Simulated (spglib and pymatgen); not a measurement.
```cif
data_Cl27Cs9Mn9
_chemical_formula_sum 'Cs9 Mn9 Cl27'
_space_group_name_H-M_alt 'R-3m :H'
_space_group_IT_number 166
_space_group_name_Hall '-R 3 2"'
_cell_length_a 7.30720
_cell_length_b 7.30720
_cell_length_c 27.39842
_cell_angle_alpha 90.000
_cell_angle_beta 90.000
_cell_angle_gamma 120.000
loop_
_atom_site_label
_atom_site_type_symbol
_atom_site_symmetry_multiplicity
_atom_site_Wyckoff_symbol
_atom_site_fract_x
_atom_site_fract_y
_atom_site_fract_z
_atom_site_occupancy
Cs1 Cs 6 c 0.00000 0.00000 0.21943 1
Cs2 Cs 3 a 0.00000 0.00000 0.00000 1
Mn1 Mn 6 c 0.00000 0.00000 0.38426 1
Mn2 Mn 3 b 0.00000 0.00000 0.50000 1
Cl1 Cl 18 h 0.17625 0.35251 0.10945 1
Cl2 Cl 9 e 0.00000 0.50000 0.00000 1
```

Task: List the strongest reflections for neutron radiation (λ = 1.5401 Å).

Result: Simulated powder pattern, neutron, λ = 1.5401 Å (kinematic, ideal powder, no thermal factors, coherent scattering alone; the 30 strongest lines at most, above 1 %, up to 2θ = 90°):

```
2θ (°)  d (Å)  I/Imax (%)                     hkl
------  -----  ----------  ----------------------
24.33   3.654          10              (1 1 -2 0)
28.36   3.143          44              (0 2 -2 1)
28.93   3.083          16              (2 0 -2 2)
29.30   3.044          58                  (0009)
29.63   3.012         7.4              (0 1 -1 8)
31.10   2.872         100              (0 2 -2 4)
32.64   2.740          75              (2 0 -2 5)
38.70   2.324          12              (2 0 -2 8)
43.65   2.071         7.6             (0 2 -2 10)
49.86   1.827          41              (2 2 -4 0)
52.08   1.754          35             (0 2 -2 13)
55.12   1.664          31             (2 0 -2 14)
58.36   1.579          12              (4 0 -4 1)
58.89   1.566          98              (2 2 -4 9)
59.94   1.541          31              (4 0 -4 4)
60.78   1.522          11              (0 0 0 18)
60.88   1.520          24              (0 4 -4 5)
64.85   1.436          19  (2 0 -2 17)+(0 4 -4 8)
70.35   1.337         8.7  (2 3 -5 8)+(1 2 -3 17)
71.87   1.312         5.9             (0 2 -2 19)
74.98   1.265          20             (4 0 -4 13)
77.50   1.230          18             (0 4 -4 14)
80.26   1.195          15              (2 4 -6 1)
81.63   1.178          39              (2 4 -6 4)
82.37   1.169          41             (2 2 -4 18)
82.46   1.168          32              (4 2 -6 5)
83.29   1.159          22             (0 2 -2 22)
86.01   1.129          17  (0 4 -4 17)+(4 2 -6 8)
87.37   1.115          15             (2 0 -2 23)
89.27   1.096         5.4             (2 4 -6 10)
```

The structure is the DFT-relaxed one (GGA, GGA+U or r2SCAN) of Materials Project entry mp-23336. By spglib and pymatgen, symprec 0.01 Å.
